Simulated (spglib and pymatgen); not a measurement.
Space group Pm-3m (No. 221); a = b = c = 4.513 Å, α = β = γ = 90.00°

```csv
atom,site,symmetry,x,y,z
Mg,3c,4/mm.m,0.0000,0.5000,0.5000
Sc,1a,m-3m,0.0000,0.0000,0.0000
```

**Question.** Decompose the zone-centre vibrations into irreducible representations and say which are IR or Raman active.

**Answer.** Point group m-3m, 4 atoms in the primitive cell, 12 modes. Γ = 3T1u + T2u. Acoustic: T1u. IR active: 2T1u. Raman active: none. Silent: T2u. (Labels as in phonopy's character tables, standard setting.)

Coordinates from mp-1185790 of the Materials Project (computed, not measured). By spglib and pymatgen, symprec 0.01 Å.
